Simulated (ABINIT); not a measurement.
**Quick settings and what they miss: CuCl (F-43m, 2 atoms in the cell)**

Self-consistent single point.

```
CELL_PARAMETERS angstrom
      0.00000     2.76424     2.76424
      2.76424     0.00000     2.76424
      2.76424     2.76424     0.00000
ATOMIC_POSITIONS crystal
  Cu 0.00000 0.00000 0.00000
  Cl 0.25000 0.25000 0.25000
```

Computed with PBE, PAW (JTH v2.0 PBE PAW) (plane waves; ABINIT).

Base settings: pseudos = [Cu.GGA_PBE-JTH.xml, Cl.GGA_PBE-JTH.xml]; ecut = 30 Ha; pawecutdg = 60 Ha; pawxcdev = 0; occopt = 7; tsmear = 0.00073499 Ha; ngkpt = 10 10 10; nshiftk = 1; shiftk = 0 0 0; potentials = JTH v2.0 PBE PAW; nband = 18; kptopt = 1.

Tight run (finer mesh or higher cutoff; not a proven limit): ecut: 30 Ha → 42 Ha; pawecutdg: 60 Ha → 84 Ha; ngkpt: 10 10 10 → 14 14 14; tolvrs: 1e-11 → default; toldfe: default → 3.7e-11 Ha. It gave top of the valence band (on the code's own zero) 3.47 eV; gap on the k-point mesh 0.42 eV; pressure -2.39 GPa.

Quick runs, as changes from the base:
- A: the base itself
- B: pseudos: [Cu.GGA_PBE-JTH.xml, Cl.GGA_PBE-JTH.xml] → [Cu.LDA_PW-JTH.xml, Cl.LDA_PW-JTH.xml]; ecut: 30 Ha → 15 Ha; pawecutdg: 60 Ha → 30 Ha; ngkpt: 10 10 10 → 4 4 4; tolvrs: 1e-11 → default; potentials: JTH v2.0 PBE PAW → JTH v2.0 LDA PAW; toldfe: default → 3.7e-06 Ha [LDA (PW92)]
- C: ecut: 30 Ha → 18 Ha; pawecutdg: 60 Ha → 36 Ha; occopt: 7 → 6; tsmear: 0.00073499 Ha → 0.0183747 Ha; ngkpt: 10 10 10 → 1 1 1; tolvrs: 1e-11 → default; toldfe: default → 3.7e-05 Ha
- D: pseudos: [Cu.GGA_PBE-JTH.xml, Cl.GGA_PBE-JTH.xml] → [Cu.LDA_PW-JTH.xml, Cl.LDA_PW-JTH.xml]; ecut: 30 Ha → 15 Ha; pawecutdg: 60 Ha → 30 Ha; ngkpt: 10 10 10 → 2 2 2; tolvrs: 1e-11 → default; potentials: JTH v2.0 PBE PAW → JTH v2.0 LDA PAW; toldfe: default → 3.7e-06 Ha [LDA (PW92)]
- E: pseudos: [Cu.GGA_PBE-JTH.xml, Cl.GGA_PBE-JTH.xml] → [Cu.LDA_PW-JTH.xml, Cl.LDA_PW-JTH.xml]; ecut: 30 Ha → 24 Ha; pawecutdg: 60 Ha → 48 Ha; ngkpt: 10 10 10 → 2 2 2; potentials: JTH v2.0 PBE PAW → JTH v2.0 LDA PAW [LDA (PW92)]

Dashes: gap of C, left out as unsure on this mesh or at this smearing.

Gaps are read on each run's own mesh, which may miss the band edges.

† marks runs with another functional, U, potentials or spin treatment: their distance from the tight run is not a convergence error alone.

The count of work is k-points × plane waves × bands × iterations; it is no time. 

The starting cell has typed, rounded lattice constants, without a prior relaxation at this level. Its lattice was rescaled by a random factor within 2.5 % of one.

```
run  pressure less tight (GPa)  gap on the mesh less tight (eV)  count of work / tight
---  -------------------------  -------------------------------  ---------------------
A                        -0.09                            0.000                   0.29
B†                       -7.65                           -0.172                 0.0099
C                        41.29                                –                0.00094
D†                       -6.51                           -0.105                 0.0016
E†                       -3.44                           -0.093                 0.0075
```
